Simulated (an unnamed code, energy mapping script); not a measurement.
## CrTe: J from the energies of magnetic orders

How strongly do the moments of CrTe couple under PBE+U (3.5 eV)? The plan is to run several orders and fit a Heisenberg model.

Program: the unnamed code. Level of theory: PBE with U = 3.5 eV on Cr d, ortho-atomic projectors; plane waves, U on orthogonalised atomic orbitals unless named otherwise, collinear spin, no spin–orbit coupling. Results are calculated unless marked as measured.

### 1. Starting point

Symmetry: P6_3/mmc, No. 194, hexagonal system. The conventional cell has a = 3.981 Å, b = 3.981 Å, c = 6.211 Å, α = 90.00°, β = 90.00°, γ = 120.00°. Nearest to Cr lie 6 Te at 2.77 Å and 2 Cr at 3.11 Å. Te has 6 Cr at 2.77 Å nearest. Farther neighbours and most contacts between anions are not listed.

A Hubbard U penalises fractional filling of the shell. It raises the cost of virtual hops to the neighbours, so couplings that rest on such hops usually weaken.

### 2. Which atoms carry moments

One run in the crystal's own cell, under PBE with U = 3.15 eV on Cr d, ortho-atomic projectors, shows which elements keep a moment. Transition or f elements with 0.3 μB or more enter the spin model; moments induced on other atoms do not.

input.yaml

```yaml
crystal:
  lattice:
    - [3.981, 0.0, 0.0]
    - [-1.9905, 3.447647132, 0.0]
    - [0.0, 0.0, 6.211]
  atoms:
    - { symbol: Cr, position: [0.0, 0.0, 0.0], spin: 3.0 }
    - { symbol: Cr, position: [0.0, 0.0, 0.5], spin: 3.0 }
    - { symbol: Te, position: [0.333333333, 0.666666667, 0.25] }
    - { symbol: Te, position: [0.666666667, 0.333333333, 0.75] }
magnetization:
  spin_polarized: true
kpoints:
  mp_grid: { grid: [8, 8, 4] }
hamiltonian:
  xc: pbe
  hubbard:
    sites: [{ species: Cr, l: d, u_eff: 3.15 }]
    projectors: ortho-atomic
scf:
  occupations: { method: fermi_dirac, width: 0.05 }
output:
  eigenvalues: true
```

Run with:

```bash
dft run input.yaml --threads 4 --pin off --max-ram 8192MiB --backend cpu --events-out ev --progress --plain --runs-dir out
```

Numbers of over 12 decimals in the logs are rounded to 6 here.

Output:

```text
Engine: dft, aarch64-unknown-linux-gnu
Pseudopotentials: kind: paw
Pseudopotential: Cr, paw, valence charge 14, recommended cutoff 420 eV (normal), Cr.paw
Pseudopotential: Te, paw, valence charge 16, recommended cutoff 420 eV (normal), Te.paw
Functional definition: PBE
  parameter kappa = 0.804
  parameter beta = 0.066725
  exchange = pbe_x(kappa = kappa, mu = beta*pi^2/3)
  correlation = pbe_c(beta = beta)
Crystal: 4 atoms, lattice volume = 85.246 Å³
Basis set: ecut = 420 eV, 1701 PW (Γ)
Bands: 40, of which v1, the nominal top of the filled ones, is band 30 counted from 1 (29 counted from 0)
Symmetry: 24 space group operations
Space group: P63/mmc (ITA 194), of the structure as read, at distance tolerance 4.4e-5 Å
Magnetic group: BNS 194.263 (UNI 1493), of the structure as read, at distance tolerance 4.4e-5 Å
k-points: 30 of 256
Non-local potential: Cr, projectors of the file, l = 0: 3, l = 1: 2, l = 2: 3, l = 3: 1
Non-local potential: Te, projectors of the file, l = 0: 2, l = 1: 2, l = 2: 2, l = 3: 2
PAW form: soft (Blöchl's): semilocal exchange-correlation on the pseudo side does not see the compensation charge
PAW one-centre angular grid: Cr, 590 points (default); XC on 64 Gauss nodes
PAW one-centre angular grid: Te, 590 points (default); XC on 64 Gauss nodes
Initial density: superposition of atomic densities (chi_scale 0.1, normalization cell)
Starting moments: Σ|m| = 6 μB on 2 of 4 sites
Initial wavefunctions: pseudopotential atomic-orbital guess
Functional: x = pbe(κ = 0.804, μ = 0.219515), c = pbe(β = 0.066725)
SCF iter   1: F=—  HF=-20711.820871 eV  |F-HF|=—  |Δ(HF+E_count)|=         —  Δρ=4.72e-2 (↑2.91e-2 ↓4.72e-2)  dr2=4.06e0  dr2_m=4.40e-1  M=7.754 μB ∫|m|=7.968 μB  β_m=1.00  ethr=3.10e-3  ⟨swp⟩=6.5  Hψ=9317  notcnv=0
preconditioner: auto → Kerker (q_TF=auto, 2.573 Å⁻¹)  [metal: Δε(μ)=0.101 eV  Ē_g=8.208 eV  σ=0.050 eV  W_gap=0.42  n_scr=22 (ndim 8)  ℏωp=19.7 eV  f_vac=0.000  D(μ)=1.71/eV (n_scr^D=8)]
spin=Collinear: Kerker preconditioning applied to the charge; magnetization (m = ρ↑ − ρ↓) channel mixes plain (no charge-response kernel on spin).
SCF iter   2: F=—  HF=-20712.230593 eV  |F-HF|=—  |Δ(HF+E_count)|=   4.10e-1  Δρ=2.40e-2 (↑9.61e-3 ↓2.40e-2)  dr2=7.20e-1  dr2_m=1.38e-1  M=7.996 μB ∫|m|=8.591 μB  β_m=1.00  ethr=3.10e-3  ⟨swp⟩=2.4  Hψ=4363  notcnv=0  defer=101
SCF iter   3: F=—  HF=-20712.305982 eV  |F-HF|=—  |Δ(HF+E_count)|=   7.54e-2  Δρ=9.88e-3 (↑9.88e-3 ↓8.47e-3)  dr2=1.02e-1  dr2_m=3.19e-2  M=8.000 μB ∫|m|=8.823 μB  β_m=1.00  ethr=1.20e-3  ⟨swp⟩=2.0  Hψ=3150  notcnv=0  defer=103
[...]
SCF iter   9: F=—  HF=-20712.746116 eV  |F-HF|=—  |Δ(HF+E_count)|=   1.50e-4  Δρ=1.65e-4 (↑1.65e-4 ↓1.27e-4)  dr2=8.81e-5  dr2_m=1.27e-6  M=8.000 μB ∫|m|=9.011 μB  β_m=0.89  ethr=6.09e-7  ⟨swp⟩=2.0  Hψ=2907  notcnv=0  defer=104
SCF iter  10: F=—  HF=-20712.746134 eV  |F-HF|=—  |Δ(HF+E_count)|=   1.80e-5  Δρ=5.12e-5 (↑5.12e-5 ↓3.75e-5)  dr2=8.87e-6  dr2_m=1.70e-7  M=8.000 μB ∫|m|=9.012 μB  β_m=0.95  ethr=1.47e-7  ⟨swp⟩=2.0  Hψ=3085  notcnv=0  defer=104
SCF iter  11: F=—  HF=-20712.746138 eV  |F-HF|=—  |Δ(HF+E_count)|=   4.10e-6  Δρ=2.52e-5 (↑2.52e-5 ↓1.91e-5)  dr2=2.33e-6  dr2_m=2.33e-8  M=8.000 μB ∫|m|=9.012 μB  β_m=0.97  ethr=1.48e-8  ⟨swp⟩=2.0  Hψ=2849  notcnv=0  defer=104
SCF iter  12: F=—  HF=-20712.746138 eV  |F-HF|=—  |Δ(HF+E_count)|=   1.93e-7  Δρ=1.34e-5 (↑1.34e-5 ↓2.81e-6)  dr2=1.43e-7  dr2_m=3.33e-8  M=8.000 μB ∫|m|=9.012 μB  β_m=0.99  ethr=3.89e-9  ⟨swp⟩=2.0  Hψ=2941  notcnv=0  defer=104
SCF iter  13: F=-20712.746138 eV  HF=-20712.746138 eV  |F-HF|=8.91e-10  |Δ(HF+E_count)|=   4.39e-9  Δρ=9.78e-7 (↑9.78e-7 ↓8.79e-7)  dr2=2.14e-9  dr2_m=2.82e-10  M=8.000 μB ∫|m|=9.012 μB  ethr=1.67e-10  ⟨swp⟩=6.2  Hψ=6052  notcnv=0
SCF 1 converged in 13 iterations: F = -20712.746138 eV  dr2 = 2.14e-9
[...]
SCF converged after 13 iterations
Magnetization: 8.0000 μB (34.0000 up, 26.0000 down)
Absolute magnetization: 9.0221 μB (∫|ρ↑−ρ↓|, with the PAW one-centre terms)
Spin contamination: 0.4201 ħ² per cell (⟨S²⟩ above its minimum at these occupations)
Per-site moments (μB) at R_I (Å): [(3.852444, 1.144182), (3.852444, 1.144182), (-0.199943, 1.144182), (-0.199943, 1.144182)]
Free energy (F): -20712.746138 eV
Harris-Foulkes:  -20712.746138 eV  (|F-HF|=8.91e-10)
Internal energy: -20712.736262 eV  (E = F + TS)
E sigma→0 (E₀):  -20712.741200 eV
Entropy (-TS):   -0.009876 eV (-2.469 meV/atom)
Fermi energy:    13.213577 eV
--- Per-component energies (eV) ---
  E_band       = -854.772382
  E_kinetic    = 1054.964611
  E_local      = -5283.396727  (includes V_loc(G=0)·N_el)
  E_nonlocal   = -445.101901
  E_hartree    = 2827.191328
  E_xc         = -527.751229
  E_vxc        = -564.339471  (∫ρ·V_xc dr)
  E_hubbard    = 2.155925  (on-site DFT+U / exact-exchange correction)
  E_vhub       = -11.409970  (the Hubbard potential's part of the band-sum identity)
  E_paw        = -11729.216943  (= ΣΔE_a)
  E_vpaw       = -1259.873697  (= ΣTr[D̂ρ^β])
  E_aug_tail   = 0.000357  (compensation charges beyond the density's cutoff)
  E_ewald      = -6611.581683
  E_smearing   = -0.009876  (= −TS)
  E_closure    = 0.000000  (closes the sum)
  Σ components = -20712.746138   (vs F -20712.746138, Δ=0.00e0)
--- Band table (eV; the first three rows and the last of 60) ---
  k-point 0 ↑: bands = [... 26 lower, 10.0918, 10.0918, 11.0335, 11.0335, 11.9797, 12.4056, 12.4056, 13.0658, ... 6 higher]
  k-point 1 ↑: bands = [... 26 lower, 9.8520, 9.8520, 10.5955, 10.5955, 11.6043, 11.9827, 13.0971, 13.0971, ... 6 higher]
  k-point 2 ↑: bands = [... 26 lower, 10.1429, 10.1429, 10.1429, 10.1429, 11.1654, 11.1654, 14.1273, 14.1273, ... 6 higher]
  k-point 29 ↓: bands = [... 26 lower, 15.6177, 15.6177, 16.3078, 16.3078, 16.7643, 16.7643, 17.0700, 17.0700, ... 6 higher]
Occupation matrices written to <dir>
```

The job ended after 3.9 s (4 threads of Arm Neoverse V1, shared host; peak memory 0.58 GiB).

Spin moment in the sphere by atom:

```csv
atom,spin moment in the sphere (μB)
Cr1,3.85
Cr2,3.85
Te3,-0.20
Te4,-0.20
```

The run ends ferromagnetic; Cr carries the moments.

### 3. Seed run in the crystal's own cell

A corrected shell can settle in several orbital fillings. One parallel run, with an occupation width a fifth wider than the orders use, therefore is to supply the occupation matrices. All orders start from them.

input.yaml, the sections that differ from step 2:

```yaml
kpoints:
  mp_grid: { grid: [11, 11, 6] }
hamiltonian:
  xc: pbe
  hubbard:
    sites: [{ species: Cr, l: d, u_eff: 3.5 }]
    projectors: ortho-atomic
scf:
  occupations: { method: fermi_dirac, width: 0.06 }
# crystal, magnetization, output: as in step 2
```

Output:

```text
[...]
Crystal: 4 atoms, lattice volume = 85.246 Å³
Basis set: ecut = 420 eV, 1701 PW (Γ)
Bands: 40, of which v1, the nominal top of the filled ones, is band 30 counted from 1 (29 counted from 0)
Symmetry: 24 space group operations
[...]
k-points: 64 of 726
[...]
Starting moments: Σ|m| = 6 μB on 2 of 4 sites
[...]
SCF iter   1: F=—  HF=-20711.449152 eV  |F-HF|=—  |Δ(HF+E_count)|=         —  Δρ=4.84e-2 (↑2.74e-2 ↓4.84e-2)  dr2=3.86e0  dr2_m=4.88e-1  M=7.848 μB ∫|m|=8.074 μB  β_m=1.00  ethr=3.10e-3  ⟨swp⟩=6.5  Hψ=19942  notcnv=0
[...]
SCF iter  13: F=-20712.510357 eV  HF=-20712.510357 eV  |F-HF|=3.75e-10  |Δ(HF+E_count)|=   3.83e-9  Δρ=1.38e-6 (↑1.38e-6 ↓9.49e-7)  dr2=2.91e-9  dr2_m=5.03e-10  M=8.000 μB ∫|m|=9.093 μB  ethr=1.67e-10  ⟨swp⟩=5.9  Hψ=13198  notcnv=0
SCF 1 converged in 13 iterations: F = -20712.510357 eV  dr2 = 2.91e-9
[...]
SCF converged after 13 iterations
Magnetization: 8.0000 μB (34.0000 up, 26.0000 down)
Absolute magnetization: 9.1031 μB (∫|ρ↑−ρ↓|, with the PAW one-centre terms)
[...]
Per-site moments (μB) at R_I (Å): [(3.874635, 1.144182), (3.874635, 1.144182), (-0.214964, 1.144182), (-0.214964, 1.144182)]
Free energy (F): -20712.510357 eV
[...]
Internal energy: -20712.494256 eV  (E = F + TS)
E sigma→0 (E₀):  -20712.502306 eV
Entropy (-TS):   -0.016102 eV (-4.025 meV/atom)
Fermi energy:    13.150935 eV
[...]
--- Band table (eV; the first three rows and the last of 128) ---
  k-point 0 ↑: bands = [... 26 lower, 9.9453, 9.9453, 10.9122, 10.9122, 11.8641, 12.4127, 12.4127, 13.0744, ... 6 higher]
  k-point 1 ↑: bands = [... 26 lower, 9.8370, 9.8370, 10.6697, 10.6697, 11.6810, 12.4864, 12.7600, 12.7600, ... 6 higher]
  k-point 2 ↑: bands = [... 26 lower, 9.7887, 9.7887, 10.2983, 10.2983, 11.3064, 11.5214, 13.4296, 13.4296, ... 6 higher]
  k-point 63 ↓: bands = [... 26 lower, 15.7858, 15.7858, 16.4478, 16.4478, 16.9382, 16.9382, 17.2464, 17.2464, ... 6 higher]
Occupation matrices written to <dir>
```

Wall time 8.1 s (4 threads); peak memory 0.73 GiB; 30 s of CPU time.

Read from the output:

```yaml
final_state: ferromagnetic
electrons_in_the_corrected_shells: 4.989, 4.989 e
largest_moment: 3.875 μB
```

### 4. Parallel start in cell A (4 atoms)

Each cell gets its own parallel run on the same mesh, so that most of the mesh error cancels in the differences.

input.yaml, the sections that differ from step 3:

```yaml
hamiltonian:
  xc: pbe
  hubbard:
    sites:
      - { species: Cr, l: d, u_eff: 3.5 }
      - { site: 0, l: d, u_eff: 3.5, starting_ns: [{ spin: up, occupation_matrix: cr1_major }, { spin: down, occupation_matrix: cr1_minor }] }
      - { site: 1, l: d, u_eff: 3.5, starting_ns: [{ spin: up, occupation_matrix: cr2_major }, { spin: down, occupation_matrix: cr2_minor }] }
    projectors: ortho-atomic
    occupation_matrices:
      cr1_major:
        matrix:
          - [0.977, 0.0, 0.0, 0.0, 0.0]
          - [0.0, 0.885, 0.0, 0.0, -0.069]
          - [0.0, 0.0, 0.885, -0.069, 0.0]
          - [0.0, 0.0, -0.069, 0.935, 0.0]
          - [0.0, -0.069, 0.0, 0.0, 0.935]
      cr1_minor:
        matrix:
          - [0.042, 0.0, 0.0, 0.0, 0.0]
          - [0.0, 0.099, 0.0, 0.0, 0.048]
          - [0.0, 0.0, 0.099, 0.048, 0.0]
          - [0.0, 0.0, 0.048, 0.066, 0.0]
          - [0.0, 0.048, 0.0, 0.0, 0.066]
      cr2_major:
        matrix:
          - [0.977, 0.0, 0.0, 0.0, 0.0]
          - [0.0, 0.885, 0.0, 0.0, 0.069]
          - [0.0, 0.0, 0.885, 0.069, 0.0]
          - [0.0, 0.0, 0.069, 0.935, 0.0]
          - [0.0, 0.069, 0.0, 0.0, 0.935]
      cr2_minor:
        matrix:
          - [0.042, 0.0, 0.0, 0.0, 0.0]
          - [0.0, 0.099, 0.0, 0.0, -0.048]
          - [0.0, 0.0, 0.099, -0.048, 0.0]
          - [0.0, 0.0, -0.048, 0.066, 0.0]
          - [0.0, -0.048, 0.0, 0.0, 0.066]
scf:
  occupations: { method: fermi_dirac, width: 0.05 }
output:
  eigenvalues: true
  write_density: true
  write_potential: true
  elf: true
  volumetric_format: npy
# crystal, magnetization, kpoints: as in step 3
```

Output:

```text
[...]
Crystal: 4 atoms, lattice volume = 85.246 Å³
Basis set: ecut = 420 eV, 1701 PW (Γ)
Bands: 40, of which v1, the nominal top of the filled ones, is band 30 counted from 1 (29 counted from 0)
Symmetry: 24 space group operations
[...]
k-points: 64 of 726
[...]
Starting moments: Σ|m| = 6 μB on 2 of 4 sites
[...]
SCF iter   1: F=—  HF=-20711.963138 eV  |F-HF|=—  |Δ(HF+E_count)|=         —  Δρ=5.09e-2 (↑2.47e-2 ↓5.09e-2)  dr2=3.40e0  dr2_m=6.20e-1  M=7.992 μB ∫|m|=8.283 μB  β_m=1.00  ethr=3.10e-3  ⟨swp⟩=6.4  Hψ=19841  notcnv=0
[...]
SCF iter  14: F=-20712.507888 eV  HF=-20712.507888 eV  |F-HF|=9.23e-9  |Δ(HF+E_count)|=   2.33e-7  Δρ=5.98e-6 (↑3.83e-6 ↓5.98e-6)  dr2=6.94e-8  dr2_m=2.45e-9  M=8.000 μB ∫|m|=9.093 μB  ethr=1.67e-10  ⟨swp⟩=7.1  Hψ=15189  notcnv=0
SCF 1 converged in 14 iterations: F = -20712.507888 eV  dr2 = 6.94e-8
[...]
SCF converged after 14 iterations
Magnetization: 8.0000 μB (34.0000 up, 26.0000 down)
Absolute magnetization: 9.1026 μB (∫|ρ↑−ρ↓|, with the PAW one-centre terms)
[...]
Per-site moments (μB) at R_I (Å): [(3.874545, 1.144182), (3.874545, 1.144182), (-0.214890, 1.144182), (-0.214890, 1.144182)]
Free energy (F): -20712.507888 eV
[...]
Internal energy: -20712.496645 eV  (E = F + TS)
E sigma→0 (E₀):  -20712.502266 eV
Entropy (-TS):   -0.011243 eV (-2.811 meV/atom)
Fermi energy:    13.150367 eV
[...]
--- Specified on-site occupations, and those of the state reported ---
  electrons in the specified blocks: 9.9780 specified, 9.9775 found
  site 0 (l=d) ↑: largest change of an orbital's occupation 0.0007; electrons 4.6170 specified, 4.6160 found; spectral distance 0.0009
[...]
site 1 (l=d) ↓: largest change of an orbital's occupation 0.0007; electrons 0.3720 specified, 0.3727 found; spectral distance 0.0010
[...]
--- Band table (eV; the first three rows and the last of 128) ---
  k-point 0 ↑: bands = [... 26 lower, 9.9449, 9.9449, 10.9123, 10.9123, 11.8637, 12.4126, 12.4126, 13.0743, ... 6 higher]
  k-point 1 ↑: bands = [... 26 lower, 9.8365, 9.8365, 10.6698, 10.6698, 11.6807, 12.4863, 12.7599, 12.7599, ... 6 higher]
  k-point 2 ↑: bands = [... 26 lower, 9.7888, 9.7888, 10.2984, 10.2984, 11.3061, 11.5212, 13.4295, 13.4295, ... 6 higher]
  k-point 63 ↓: bands = [... 26 lower, 15.7855, 15.7855, 16.4474, 16.4474, 16.9381, 16.9381, 17.2464, 17.2464, ... 6 higher]
Occupation matrices written to <dir>
```

It took 9.6 s on 4 threads; peak memory 0.71 GiB.

Spin moment in the sphere by atom:

```csv
atom,spin moment in the sphere (μB)
Cr1,3.87
Cr2,3.87
Te3,-0.21
Te4,-0.21
```

The run ends ferromagnetic.

Spin density in the ac plane at fractional y = 0.000, with atoms of Cr within 0.2 Å of it.

Ten even steps from '_' (0.0 e/Å³) to '@' (5.3 e/Å³), each cell a mean:
```
##==..__________________::++
--::____________________..::
____________________________
____________________________
____________________________
____________________________
____________________________
..__________________________
--::____________________..::
%%++..__________________::**
@@++::__________________--##
==--..__________________..--
....______________________..
____________________________
____________________________
____________________________
____________________________
____________________________
....______________________..
++--..__________________::==
@@**::__________________--##
```
Columns run along a (4.0 Å), rows up along c (6.2 Å). Atoms in or near the plane, at fractional coordinates: Cr at (0.00, 0.00), Cr at (0.00, 0.50).

ELF in the ac plane at fractional y = 0.000, with atoms of Cr within 0.2 Å of it. It is the smooth field of the valence electrons, not physical close to the nuclei.

Ten even steps from '0' (0.14) to '9' (0.93), each cell a mean:
```
98410111100268
75201233320036
21003455542001
00024555554100
00135555555310
00135555554210
00024555553100
31002455542002
76200223210046
98510000000269
99510000000279
87300122210157
43002344431013
00014555553100
00135555554200
00135555555310
00135555554200
10013555543000
53101344431024
97400111110158
99510000000279
```
Columns run along a (4.0 Å), rows up along c (6.2 Å). Atoms in or near the plane, at fractional coordinates: Cr at (0.00, 0.00), Cr at (0.00, 0.50).

(Part 1 of 3 ends here.)

[Logs and program files are shortened in this print: banners, set-up blocks, solver, clock and traceback lines can be left out without a mark of their own.]

[Logs are printed without paths, hosts, clocks, repeated set-up lines and the standing remarks that a program may print on its own settings, such as how far it seeks lower states.]

[Hosts, paths, dates, database ids (printed as entryN), source tags and the programs' standing remarks are cut or masked in the printed files.]

[Where a cell is said to come from a database of computed structures, the database is the Materials Project.]
